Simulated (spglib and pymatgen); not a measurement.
This cell was written in a non-standard basis with a shifted origin.

```
Tb(SiRh)2
1.0
   -2.81115     1.77187     2.30428
   -1.60847     1.72185    -3.28630
   -0.77221    -5.68957    -0.11522
Rh Si Tb
2 2 1
Direct
  0.07411   0.15494   0.03033
  0.57411   0.65494   0.03033
  0.44646   0.02729   0.77503
  0.20176   0.78259   0.28563
  0.82411   0.40494   0.53033
```

Q: Reduce this cell to its standard setting and name the space group.

A: Tetragonal, point group 4/mmm, Pearson symbol tI10; the primitive cell holds 5 atoms. Sites, in one of the equivalent choices of origin:

Space group I4/mmm (No. 139); a = b = 4.044 Å, c = 9.961 Å, α = β = γ = 90.00°

```json
[
 {"atom": "Tb", "site": "2a", "symmetry": "4/mmm", "x": "0.0000", "y": "0.0000", "z": "0.0000"},
 {"atom": "Si", "site": "4e", "symmetry": "4mm", "x": "0.0000", "y": "0.0000", "z": "0.3776"},
 {"atom": "Rh", "site": "4d", "symmetry": "-4m2", "x": "0.0000", "y": "0.5000", "z": "0.2500"}
]
```

Structure: Materials Project mp-3097, relaxed with DFT. (spglib and pymatgen; tolerance 0.01 Å.)
